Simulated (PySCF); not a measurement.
Gas-phase reaction: 2 InHCl2 + C4H10 (isobutane) → 2 InCl2 + 4 CH3

Energies from PySCF, thermal terms from the rigid-rotor harmonic-oscillator model, ideal gas at 1 bar. † marks an energy on the PBE0/def2-TZVP geometry and frequencies; other levels use their own. MP2 freezes the core. Open shells (unrestricted): InCl2 (multiplicity 2), CH3 (multiplicity 2); the rest are closed-shell singlets. B3LYP is the form with VWN-RPA correlation. In: scalar-relativistic def2 core potential, no spin-orbit coupling. InHCl2, InCl2: computed as isolated molecules; such fragments, hydroxides, amides, oligomers or adducts are transient or little studied in the gas. MP2 isn't extrapolated to the basis-set limit; its ΔH°(298 K) is 873.5 kJ in def2-SVP and 879.4 kJ in def2-TZVPP. The harmonic model lacks anharmonicity and excited electronic states, which grow with temperature; levels with a mode under 35 cm⁻¹ are left out. Internal rotation in C4H10 (isobutane) is treated as a harmonic vibration of one conformer, which makes the entropy rough. Soft modes under 120 cm⁻¹ make the harmonic entropy rough for InHCl2, InCl2.

| level | ΔE electronic, kJ | ΔH°(298 K), kJ | ΔS°(298 K), J/K | ΔG°(2500 K), kJ |
|---|---|---|---|---|
| B3LYP/def2-TZVP† | 794 | 750 | 487 | -436 |
| BLYP/def2-TZVP† | 760 | 716 | 487 | -471 |
| HF/def2-TZVP† | 554 | 510 | 487 | -677 |
| M06-2X/def2-TZVP† | 875 | 830 | 487 | -356 |
| MP2/def2-TZVPP† | 924 | 879 | 487 | -307 |
| PBE/def2-SVP | 887 | 844 | 492 | -352 |
| PBE/def2-TZVP† | 852 | 808 | 487 | -379 |
| PBE0/def2-SVP† | 885 | 841 | 487 | -346 |
| PBE0/def2-TZVP | 856 | 812 | 487 | -375 |
| r2SCAN/def2-TZVP† | 802 | 758 | 487 | -429 |
| ωB97X-V/def2-TZVP† | 926 | 882 | 487 | -305 |
ΔH° is lowest at HF/def2-TZVP† and highest at ωB97X-V/def2-TZVP†. No reference value is set beside these.
